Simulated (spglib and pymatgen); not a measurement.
Total pair distribution g(r) of the ideal crystal, all pairs weighted alike, broadened by a Gaussian of σ = 0.08 Å:

```json
[
 {"r (Å)": "1.5", "g(r)": "0.00"},
 {"r (Å)": "1.6", "g(r)": "0.01"},
 {"r (Å)": "1.7", "g(r)": "0.26"},
 {"r (Å)": "1.8", "g(r)": "1.10"},
 {"r (Å)": "1.9", "g(r)": "1.32"},
 {"r (Å)": "2.0", "g(r)": "0.99"},
 {"r (Å)": "2.1", "g(r)": "0.61"},
 {"r (Å)": "2.2", "g(r)": "0.12"},
 {"r (Å)": "2.3", "g(r)": "0.08"},
 {"r (Å)": "2.4", "g(r)": "0.50"},
 {"r (Å)": "2.5", "g(r)": "1.07"},
 {"r (Å)": "2.6", "g(r)": "1.73"},
 {"r (Å)": "2.7", "g(r)": "3.24"},
 {"r (Å)": "2.8", "g(r)": "3.72"},
 {"r (Å)": "2.9", "g(r)": "1.94"},
 {"r (Å)": "3.0", "g(r)": "0.60"},
 {"r (Å)": "3.1", "g(r)": "0.33"},
 {"r (Å)": "3.2", "g(r)": "0.22"},
 {"r (Å)": "3.3", "g(r)": "0.37"},
 {"r (Å)": "3.4", "g(r)": "0.69"},
 {"r (Å)": "3.5", "g(r)": "0.79"},
 {"r (Å)": "3.6", "g(r)": "0.86"},
 {"r (Å)": "3.7", "g(r)": "1.13"},
 {"r (Å)": "3.8", "g(r)": "1.09"},
 {"r (Å)": "3.9", "g(r)": "0.80"},
 {"r (Å)": "4.0", "g(r)": "0.47"},
 {"r (Å)": "4.1", "g(r)": "0.32"},
 {"r (Å)": "4.2", "g(r)": "0.43"},
 {"r (Å)": "4.3", "g(r)": "0.86"},
 {"r (Å)": "4.4", "g(r)": "1.13"},
 {"r (Å)": "4.5", "g(r)": "0.94"},
 {"r (Å)": "4.6", "g(r)": "1.26"},
 {"r (Å)": "4.7", "g(r)": "1.87"},
 {"r (Å)": "4.8", "g(r)": "2.27"},
 {"r (Å)": "4.9", "g(r)": "1.63"},
 {"r (Å)": "5.0", "g(r)": "0.72"},
 {"r (Å)": "5.1", "g(r)": "0.56"},
 {"r (Å)": "5.2", "g(r)": "1.00"},
 {"r (Å)": "5.3", "g(r)": "1.02"},
 {"r (Å)": "5.4", "g(r)": "0.86"},
 {"r (Å)": "5.5", "g(r)": "1.09"},
 {"r (Å)": "5.6", "g(r)": "0.90"},
 {"r (Å)": "5.7", "g(r)": "0.63"},
 {"r (Å)": "5.8", "g(r)": "0.52"},
 {"r (Å)": "5.9", "g(r)": "0.56"},
 {"r (Å)": "6.0", "g(r)": "0.92"}
]
```

To which candidate does the pair distribution belong?
(A) Sr2WO5, Pnma (No. 62), a = 7.2200 Å, b = 5.5522 Å, c = 10.9794 Å, α = β = γ = 90.00°
(B) SrTiO3, I4/mcm (No. 140), a = b = 5.5316 Å, c = 7.8294 Å, α = β = γ = 90.00°
(C) W(OF)2, Pmc2₁ (No. 26), a = 6.5142 Å, b = 3.8813 Å, c = 7.6706 Å, α = β = γ = 90.00°
(D) WO2F, C2/c (No. 15), a = 9.9580 Å, b = 5.5048 Å, c = 5.5067 Å, α = γ = 90.00°, β = 123.44°

A, Sr2WO5, Pnma (No. 62), a = 7.2200 Å, b = 5.5522 Å, c = 10.9794 Å, α = β = γ = 90.00°

Other candidates: SrTiO3, DFT-relaxed, Materials Project mp-551830; WO2F, DFT-relaxed, Materials Project mp-765195; W(OF)2, DFT-relaxed, Materials Project mp-759764.

The structure is the DFT-relaxed one (GGA, GGA+U or r2SCAN) of Materials Project entry mp-772676. Analysis: spglib and pymatgen, 0.01 Å.
